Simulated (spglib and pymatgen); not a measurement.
Simulated powder pattern, Cu Kα, λ = 1.54184 Å (kinematic, ideal powder, no thermal factors, no anomalous dispersion; the 14 strongest lines at most, above 1 %, up to 2θ = 90°):

```
2θ (°)  I/Imax (%)
------  ----------
13.93          100
14.66           34
24.56           53
26.32           72
27.36           47
29.53           69
30.27           67
32.68           56
33.58           36
33.64           18
40.21           21
40.64           27
42.63           21
46.70           18
```

Question: To which candidate does the pattern belong?
A. K3(FeSe2)2, Pnma (No. 62), a = 7.4745 Å, b = 11.3888 Å, c = 12.0864 Å, α = β = γ = 90.00°
B. KNbSe2, P6₃/mmc (No. 194), a = b = 3.6370 Å, c = 16.3684 Å, α = β = 90.00°, γ = 120.00°
C. K4SnSe4, Pnma (No. 62), a = 14.7740 Å, b = 10.3018 Å, c = 8.3588 Å, α = β = γ = 90.00°
D. K3AsSe4, Pnma (No. 62), a = 9.4898 Å, b = 10.9881 Å, c = 9.9091 Å, α = β = γ = 90.00°

Answer: A, K3(FeSe2)2, Pnma (No. 62), a = 7.4745 Å, b = 11.3888 Å, c = 12.0864 Å, α = β = γ = 90.00°

Other candidates: K3AsSe4, DFT-relaxed, Materials Project mp-1197539; KNbSe2, DFT-relaxed, Materials Project mp-7940; K4SnSe4, DFT-relaxed, Materials Project mp-18132.

Structure: Materials Project mp-541998, relaxed with DFT. Worked out with spglib and pymatgen to 0.01 Å.
